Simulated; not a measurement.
**A self-consistent single point of YC₂ (P1, 3 atoms in the cell) with the unnamed code**

Level of theory: PBEsol, PAW files made with PBE (plane waves; the unnamed code).

The input file:

Input for the unnamed code:
```yaml
crystal:
  lattice:
    - [-1.83685000, 1.83685000, 3.09306000]
    - [1.83685000, -1.83685000, 3.09306000]
    - [1.83685000, 1.83685000, -3.09306000]
  atoms:
    - { symbol: Y, position: [-0.01073200, 0.00851900, 0.00496600] }
    - { symbol: C, position: [0.61680000, 0.59278300, -0.00670200] }
    - { symbol: C, position: [0.39393200, 0.39869800, 0.00173600] }
kpoints:
  mp_grid: { grid: [7, 7, 9] }
hamiltonian:
  xc: pbesol
  pseudopotentials: { paw: { folder: ./paw }, kind: paw }
scf:
  occupations: { method: fermi_dirac, width: 0.1 }
output:
  forces: true
  eigenvalues: true
  stress: true
```

The program printed (abridged):

```
WARN basis.ecutwfc = 420 eV, the default
Pseudopotentials: kind: paw
Pseudopotential: Y, paw, valence charge 11
Pseudopotential: C, paw, valence charge 4
Crystal: 3 atoms, lattice volume = 41.744 Å³
Basis set: ecut = 420 eV, 815 PW (Γ), exchange–correlation on 54×54×54 points (8 copies of the dense FFT grid, shifted against one another)
Bands: 14, of which v1, the nominal top of the filled ones, is band 10 counted from 1 (9 counted from 0)
Symmetry: 1 space group operations
Space group: P1 (ITA 1), of the structure as read, at distance tolerance 3.5e-5 Å
k-points: 221 of 441 (time reversal used)
PAW frozen core: Y, regenerated for the run's functional, and the local potential with it
PAW frozen core: C, regenerated for the run's functional, and the local potential with it
Initial density: superposition of atomic densities (chi_scale 0.1, normalization cell, long waves kept (reshape's long-wave potential 0.00 eV rms))
Initial wavefunctions: pseudopotential atomic-orbital guess
Eigensolver: davidson
Functional: x = pbesol(κ = 0.804, μ = 0.12345679012345678), c = pbesol(β = 0.046)
SCF iter   1: F=—  HF=-4289.845167 eV  |F-HF|=—  |Δ(HF+E_count)|=         —  Δρ=7.47e-2  dr2=2.41e0  ethr=3.10e-3  ⟨swp⟩=5.1  Hψ=14544  notcnv=0
all-band conjugate gradients solve this SCF's bands
preconditioner: auto → Kerker (q_TF=auto, 2.393 Å⁻¹)
SCF iter   2: F=—  HF=-4289.258056 eV  |F-HF|=—  |Δ(HF+E_count)|=   5.87e-1  Δρ=3.82e-2  dr2=5.49e-1  ethr=3.10e-3  ⟨swp⟩=2.1  Hψ=6918  notcnv=0
SCF iter   3: F=—  HF=-4289.081836 eV  |F-HF|=—  |Δ(HF+E_count)|=   1.76e-1  Δρ=7.12e-3  dr2=1.80e-2  ethr=2.89e-3  ⟨swp⟩=2.0  Hψ=5328  notcnv=0
SCF iter   4: F=—  HF=-4289.079586 eV  |F-HF|=—  |Δ(HF+E_count)|=   2.25e-3  Δρ=1.39e-3  dr2=1.04e-3  ethr=9.47e-5  ⟨swp⟩=1.2  Hψ=5111  notcnv=0
SCF iter   5: F=—  HF=-4289.079670 eV  |F-HF|=—  |Δ(HF+E_count)|=   8.47e-5  Δρ=5.11e-4  dr2=1.07e-4  ethr=5.49e-6  ⟨swp⟩=2.4  Hψ=4667  notcnv=0
SCF iter   6: F=—  HF=-4289.079659 eV  |F-HF|=—  |Δ(HF+E_count)|=   1.13e-5  Δρ=1.49e-4  dr2=8.79e-6  ethr=5.62e-7  ⟨swp⟩=2.0  Hψ=4299  notcnv=0
SCF iter   7: F=—  HF=-4289.079659 eV  |F-HF|=—  |Δ(HF+E_count)|=   5.07e-7  Δρ=3.03e-5  dr2=2.78e-7  ethr=4.63e-8  ⟨swp⟩=2.0  Hψ=4260  notcnv=0
SCF iter   8: F=-4289.079659 eV  HF=-4289.079659 eV  |F-HF|=1.53e-9  |Δ(HF+E_count)|=   9.37e-8  Δρ=3.42e-6  dr2=3.12e-9  ethr=5.26e-10  ⟨swp⟩=6.0  Hψ=14294  notcnv=0
SCF 1 converged in 8 iterations: F = -4289.079659 eV  dr2 = 3.12e-9
SCF converged after 8 iterations
Free energy (F): -4289.079659 eV
Harris-Foulkes:  -4289.079659 eV  (|F-HF|=1.53e-9)
Internal energy: -4289.052321 eV  (E = F + TS)
E sigma→0 (E₀):  -4289.065990 eV
Entropy (-TS):   -0.027338 eV (-9.113 meV/atom)
Fermi energy:    10.766087 eV
--- Per-component energies (eV) ---
  E_band       = -84.170012
  E_kinetic    = 485.004867
  E_local      = -685.674034  (includes V_loc(G=0)·N_el)
  E_nonlocal   = 76.013280
  E_hartree    = 207.122269
  E_xc         = -270.276250
  E_vxc        = -319.966563  (∫ρ·V_xc dr)
  E_paw        = -2954.969565  (= ΣΔE_a)
  E_vpaw       = -53.792247  (= ΣTr[D̂ρ^β])
  E_aug_tail   = 0.000052  (compensation charges beyond the density's cutoff)
  E_ewald      = -1146.463915
  E_core_change = 0.190974  (= ΣΔE_core)
  E_smearing   = -0.027338  (= −TS)
  E_closure    = -0.000000  (closes the sum)
  Σ components = -4289.079659   (vs F -4289.079659, Δ=0.00e0)
--- Forces (eV/Å), atoms counted from 1 ---
  atom   1  Y     -0.46114187     0.28019822     0.34385024
  atom   2  C      0.57055817    -0.32029947    -1.13985133
  atom   3  C     -0.10941734     0.04010180     0.79601516
  max |Σ_I F_I| component: 1.41e-5 eV/Å
--- Stress (GPa, compression-positive) ---
       -3.404987      -0.392366       0.069249
       -0.392366      -3.232615       0.209988
        0.069249       0.209987      -6.894394
  P = ⅓ Tr σ = -4.5107 GPa (-45.107 kbar)
  The stress holds the Pulay correction. Without it, at fixed plane waves, as pw.x and ABINIT print it: P = -4.6571 GPa
--- Band table (eV; the first three rows and the last of 221) ---
  k-point 0: bands = ["-31.6333", "-11.6388", "-11.6329", "-11.4598", "-4.5830", "5.0781", "6.0291", "7.6497", "7.6643", "10.2420", "10.2629", "11.3108", "13.3063", "13.8364"]
  k-point 1: bands = ["-31.6274", "-11.7006", "-11.6641", "-11.4702", "-4.4142", "5.0837", "5.7993", "6.9861", "7.4925", "9.8656", "10.9521", "11.9135", "13.6718", "14.9835"]
  k-point 2: bands = ["-31.6125", "-11.8333", "-11.7336", "-11.4968", "-4.1196", "4.9533", "5.4435", "6.4891", "7.2285", "9.0945", "12.6396", "13.3378", "14.1671", "15.9980"]
  k-point 220: bands = ["-31.6009", "-11.9225", "-11.7795", "-11.5263", "-3.9631", "3.8908", "5.7501", "6.6474", "7.4913", "9.7058", "13.4655", "14.2133", "14.5733", "15.0151"]
```

The run converged in 8 iterations.

The starting cell comes from a database of computed structures (which also holds hypothetical and non-ambient phases and stackings), without a prior relaxation at this level. Its atoms were displaced at random from the sites of space group no. 139. With a pressure of about -5 GPa the cell is away from its equilibrium volume at this level. Forces in this geometry exceed 1 eV/Å. The unnamed code's pressure includes its estimate of the finite-basis (Pulay) stress.
